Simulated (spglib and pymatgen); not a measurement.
Space group P6₃/mmc (No. 194); a = 5.4979 Å, b = 5.4979 Å, c = 6.8293 Å, α = 90.00°, β = 90.00°, γ = 120.00°

```csv
atom,site,symmetry,x,y,z
Sm,2a,-3m.,0.0000,0.0000,0.0000
Sm,2d,-6m2,0.6667,0.3333,0.2500
Tl,2c,-6m2,0.3333,0.6667,0.2500
```

Task: Expand the sites to the full conventional cell.

Result: 6 atoms, in fractional coordinates:

| atom | x | y | z |
|---|---|---|---|
| Sm | 0.0000 | 0.0000 | 0.0000 |
| Sm | 0.0000 | 0.0000 | 0.5000 |
| Sm | 0.3333 | 0.6667 | 0.7500 |
| Sm | 0.6667 | 0.3333 | 0.2500 |
| Tl | 0.3333 | 0.6667 | 0.2500 |
| Tl | 0.6667 | 0.3333 | 0.7500 |

Coordinates from mp-319 of the Materials Project (computed, not measured). Worked out with spglib and pymatgen to 0.01 Å.
